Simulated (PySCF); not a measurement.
Gas-phase reaction: BCl2NH2 + H2BNH2 = BH2Cl + 2 NH2 + BCl

Computed with PySCF and rigid-rotor harmonic-oscillator thermochemistry at 1 bar. † marks an energy on the PBE0/def2-TZVP geometry and frequencies; other levels use their own. CCSD(T) freezes the core. 6-31G* has spherical d functions here. Open shells (unrestricted): NH2 (multiplicity 2); the rest are closed-shell singlets. B3LYP is the form with VWN-RPA correlation. BCl2NH2, H2BNH2, BH2Cl: computed as isolated molecules; such fragments, hydroxides, amides, oligomers or adducts are transient or little studied in the gas. CCSD(T) isn't extrapolated to the basis-set limit.

PBE0/def2-TZVP gives ΔH°(298 K) = 984 kJ.

**Question.** What do PBE/def2-SVP, B3LYP/6-31G*, CCSD(T)/def2-TZVPP† give?

**Answer.** PBE/def2-SVP: 1033 kJ; B3LYP/6-31G*: 962 kJ; CCSD(T)/def2-TZVPP†: 941 kJ. For scale, ΔH°(298 K) is 984 kJ at this level, 982 kJ at ωB97M-V/def2-TZVP†, and runs from 776 to 1156 kJ over the 20 levels computed († marks an energy on the PBE0/def2-TZVP geometry).
